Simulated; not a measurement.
# Band edges and screening of 1T-MSeTe layers

How do lattice constant, gap, band edges against the vacuum and out-of-plane screening change with the metal?

How it was computed: unnamed code, plane waves with PAW datasets (the program's set soft_2), PBE with D3(BJ) or D4 dispersion as listed, spin-polarised where a moment is listed. Cell and atoms are relaxed, then single points with 18 Å of vacuum and a dipole correction give the bands along the symmetry path and the vacuum levels; the slope of the dipole p over the fields up to 0.1 V/Å along the normal (atoms held, so electronic screening alone; stronger fields, where run, are left out of the fit) is quoted as p/(ε₀AE), the thickness of a perfect conductor with the same dipole.

The runs side by side:

```
    layer  upper / lower face  dispersion  moment (μB a cell)  a (Å)  gap (eV)  ionisation energy (eV)  affinity (eV)  work function (eV)  vacuum step (eV)  outer atoms apart (Å)  equivalent conductor (Å)
 1T-VSeTe             Se / Te          D3                 0.9   3.43      none                       -              -                4.96             +0.57                   3.32                      5.81
1T-CrSeTe             Se / Te          D3                 2.5   3.50      none                       -              -                5.34             +0.43                   3.21                      5.70
1T-MnSeTe             Se / Te          D3                 3.0   3.62      none                       -              -                5.09             +0.61                   3.08                      5.60
1T-HfSeTe             Se / Te          D3                   -   3.82      none                       -              -                4.77             +0.04                   3.37                      5.65
1T-ZrSeTe             Se / Te          D3                   -   3.83      none                       -              -                4.92             +0.05                   3.41                      5.71
1T-PdSeTe             Se / Te          D3                   -   3.83      0.37                    5.35           4.99                   -             +0.80                   2.74                      5.30
1T-PtSeTe             Se / Te          D3                   -   3.85      0.96                    5.55           4.60                   -             +0.80                   2.73                      5.26
1T-PbSeTe             Se / Te          D4                   -   3.88      none                       -              -                5.56             +0.36                   4.00                      6.42
1T-SnSeTe             Se / Te          D3                   -   3.94      none                       -              -                5.31             +0.37                   3.42                      5.79
```

What this shows: The rows are sorted by lattice constant, from 3.43 Å (1T-VSeTe) to 3.94 Å (1T-SnSeTe). 2 of the 9 layers have a gap over 0.05 eV, from 0.37 eV (1T-PdSeTe) to 0.96 eV (1T-PtSeTe). The equivalent conductor thickness less the distance between the outer atoms runs from +2.3 to +2.6 Å. Ionisation energies on the upper face run from 5.35 eV (1T-PdSeTe) to 5.55 eV (1T-PtSeTe). The work functions of the gapless layers run from 4.77 eV (1T-HfSeTe) to 5.56 eV (1T-PbSeTe). Layers without a mirror or inversion between their faces carry a dipole and a step between the vacuum levels, largest in 1T-PdSeTe, 0.80 eV. 1T-VSeTe, 1T-CrSeTe and 1T-MnSeTe keep a moment.

Caveats: PBE gaps usually lie under quasiparticle gaps, and spin-orbit coupling and excitons are left out. The layers are built from prototypes, and no phonons were run to test their stability; OH-capped layers and open-shell layers run without spin are not listed. In the rows with elements from Sb on, spin-orbit coupling can change gaps by tenths of an eV. Edges and work functions are for the upper face; the vacuum step is the upper vacuum level less the lower. D3 and D4 rows are mixed, which blurs small differences in the lattice constant. Spin-polarised layers come from one ferromagnetic start in the smallest cell, without a Hubbard term, so a missing gap can be the functional's fault. The table is a selection: not every member that was run is listed.

Measured cost of this study's runs, whether or not they are used above (3 atoms), on shared hosts:

| run | level | formula | k-mesh | cutoff | hardware | runs | wall time |
| --- | --- | --- | --- | --- | --- | --- | --- |
| cell relaxation | PBE-D3(BJ), spin-polarised | VTeSe | 12×12×1 | 420 eV | 2 threads of Arm Neoverse V1 | 1 | 2.8 min |
| SCF, bands and DOS | PBE-D3(BJ), spin-polarised | VTeSe | 18×18×1 | 420 eV | 2 threads of Arm Neoverse V1 | 1 | 45 s |
| SCF and bands | PBE-D3(BJ), spin-polarised | VTeSe | 18×18×1 | 420 eV | 2 threads of Arm Neoverse V1 | 2 | 45 to 46 s each |
| cell relaxation | PBE-D3(BJ), spin-polarised | CrTeSe | 12×12×1 | 420 eV | 2 threads of Intel Xeon 6975P-C (Granite Rapids) | 1 | 2.5 min |
| SCF, bands and DOS | PBE-D3(BJ), spin-polarised | CrTeSe | 18×18×1 | 420 eV | 2 threads of Intel Xeon 6975P-C (Granite Rapids) | 1 | 29 s |
| SCF and bands | PBE-D3(BJ), spin-polarised | CrTeSe | 18×18×1 | 420 eV | 2 threads of Intel Xeon 6975P-C (Granite Rapids) | 2 | 28 s each |
| cell relaxation | PBE-D3(BJ), spin-polarised | MnTeSe | 12×12×1 | 420 eV | 2 threads of AMD EPYC 9R45 (Zen 5) | 1 | 2.1 min |
| SCF, bands and DOS | PBE-D3(BJ), spin-polarised | MnTeSe | 18×18×1 | 420 eV | 2 threads of AMD EPYC 9R45 (Zen 5) | 1 | 17 s |
| SCF and bands | PBE-D3(BJ), spin-polarised | MnTeSe | 18×18×1 | 420 eV | 2 threads of AMD EPYC 9R45 (Zen 5) | 2 | 16 s each |
| cell relaxation | PBE-D3(BJ) | HfTeSe | 12×12×1 | 420 eV | 2 threads of Intel Xeon Platinum 8559C (Emerald Rapids) | 1 | 59 s |
| SCF, bands and DOS | PBE-D3(BJ) | HfTeSe | 12×12×1 | 420 eV | 2 threads of Intel Xeon Platinum 8559C (Emerald Rapids) | 1 | 9.8 s |
| SCF and bands | PBE-D3(BJ) | HfTeSe | 12×12×1 | 420 eV | 2 threads of Intel Xeon Platinum 8559C (Emerald Rapids) | 2 | 11 s each |
| cell relaxation | PBE-D3(BJ) | ZrTeSe; TePtSe | 12×12×1 | 420 eV | 2 threads of Arm Neoverse N1 | 2 | 2 to 2.4 min each |
| SCF, bands and DOS | PBE-D3(BJ) | ZrTeSe; TePtSe | 12×12×1 | 420 eV | 2 threads of Arm Neoverse N1 | 3 | 24 to 56 s each |
| SCF and bands | PBE-D3(BJ) | ZrTeSe; TePtSe | 12×12×1 | 420 eV | 2 threads of Arm Neoverse N1 | 6 | 25 to 33 s each |
| cell relaxation | PBE-D3(BJ) | TePdSe | 12×12×1 | 420 eV | 2 threads of Arm Neoverse V1 | 1 | 92 s |
| SCF, bands and DOS | PBE-D3(BJ) | TePdSe | 12×12×1 | 420 eV | 2 threads of Arm Neoverse V1 | 1 | 16 s |
| SCF and bands | PBE-D3(BJ) | TePdSe | 12×12×1 | 420 eV | 2 threads of Arm Neoverse V1 | 2 | 17 s each |
| SCF and bands | PBE, spin-orbit | TePtSe | 12×12×1 | 420 eV | 2 threads of Arm Neoverse N1 | 2 | 2.9 min each |
| cell relaxation | PBE-D4 | TePbSe | 12×12×1 | 420 eV | 4 threads of Arm Neoverse V2 | 1 | 50 s |
| SCF, bands and DOS | PBE-D4 | TePbSe | 12×12×1 | 420 eV | 4 threads of Arm Neoverse V2 | 2 | 10 to 11 s each |
| SCF and bands | PBE-D4 | TePbSe | 12×12×1 | 420 eV | 4 threads of Arm Neoverse V2 | 4 | 7.9 to 8.7 s each |
| SCF | LDA | TePbSe | 6×6×1 | 420 eV | 4 threads of Arm Neoverse V2 | 2 | 2.3 to 2.8 s each |
| SCF | PBE | TePbSe | 6×6×1 | 420 eV | 4 threads of Arm Neoverse V2 | 2 | 2.3 to 2.4 s each |
| SCF | r2SCAN | TePbSe | 6×6×1 | 500 eV | 4 threads of Arm Neoverse V2 | 2 | 5.9 to 6.1 s each |
| SCF | HSE06 | TePbSe | 6×6×1 | 420 eV | 4 threads of Arm Neoverse V2 | 2 | 36 s each |
| cell relaxation | PBE-D3(BJ) | SnTeSe | 12×12×1 | 420 eV | 2 threads of Arm Neoverse V2 | 1 | 1.7 min |
| SCF, bands and DOS | PBE-D3(BJ) | SnTeSe | 12×12×1 | 420 eV | 2 threads of Arm Neoverse V2 | 1 | 14 s |
| SCF and bands | PBE-D3(BJ) | SnTeSe | 12×12×1 | 420 eV | 2 threads of Arm Neoverse V2 | 2 | 14 to 15 s each |

[Logs are printed without paths, hosts, clocks, repeated set-up lines and the standing remarks that a program may print on its own settings, such as how far it seeks lower states.]
